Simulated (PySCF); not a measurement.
Gas-phase reaction: 2 Cl + C2H5 ⇌ 2 CH2Cl + H

Computed with PySCF (xtb for GFN2) and rigid-rotor harmonic-oscillator thermochemistry at 1 bar. † marks an energy on the PBE0/def2-TZVP geometry and frequencies; other levels use their own. MP2 and CCSD(T) freeze the core. Open shells (unrestricted): Cl (multiplicity 2), C2H5 (multiplicity 2), CH2Cl (multiplicity 2), H (multiplicity 2). GFN2 has no spin-polarisation term. Spin-orbit splitting is ignored; it lowers the true energy and changes the entropy of Cl. CH2Cl: computed as isolated molecules; such fragments, hydroxides, amides, oligomers or adducts are transient or little studied in the gas. MP2 isn't extrapolated to the basis-set limit. CCSD(T) isn't extrapolated to the basis-set limit.

```json
[
 {"level": "CCSD(T)/def2-TZVPP†", "ΔH°(298 K), kJ": "…"},
 {"level": "GFN2-xTB", "ΔH°(298 K), kJ": "144"},
 {"level": "HF/def2-TZVP†", "ΔH°(298 K), kJ": "142"},
 {"level": "MP2/def2-SVP†", "ΔH°(298 K), kJ": "…"},
 {"level": "PBE/def2-SVP", "ΔH°(298 K), kJ": "55"},
 {"level": "PBE0/def2-QZVP†", "ΔH°(298 K), kJ": "…"},
 {"level": "PBE0/def2-SVP†", "ΔH°(298 K), kJ": "82"},
 {"level": "LDA/def2-TZVP†", "ΔH°(298 K), kJ": "…"}
]
```

Question: Complete the blanks.

Answer: 
- CCSD(T)/def2-TZVPP†, ΔH°(298 K), kJ: 96
- MP2/def2-SVP†, ΔH°(298 K), kJ: 116
- PBE0/def2-QZVP†, ΔH°(298 K), kJ: 59
- LDA/def2-TZVP†, ΔH°(298 K), kJ: 5
